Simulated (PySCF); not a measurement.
Gas-phase reaction: 4 SiH3 + 3 N2H2 = 4 HSiNH2 + 2 NH3

Method: PySCF energies plus ideal-gas RRHO corrections (1 bar). † marks an energy on the PBE0/def2-TZVP geometry and frequencies; other levels use their own. MP2 freezes the core. Open shells (unrestricted): SiH3 (multiplicity 2); the rest are closed-shell singlets. HSiNH2: computed as isolated molecules; such fragments, hydroxides, amides, oligomers or adducts are transient or little studied in the gas. MP2 isn't extrapolated to the basis-set limit.

PBE/def2-SVP gives ΔH°(298 K) = -903 kJ.

Q: What do PBE0/def2-SVP†, LDA/def2-TZVP†, MP2/def2-SVP† give?

A: PBE0/def2-SVP†: -922 kJ; LDA/def2-TZVP†: -1104 kJ; MP2/def2-SVP†: -907 kJ. For scale, ΔH°(298 K) is -903 kJ at this level, -1056 kJ at ωB97M-V/def2-TZVP†, and runs from -1104 to -740 kJ over the 20 levels computed († marks an energy on the PBE0/def2-TZVP geometry).
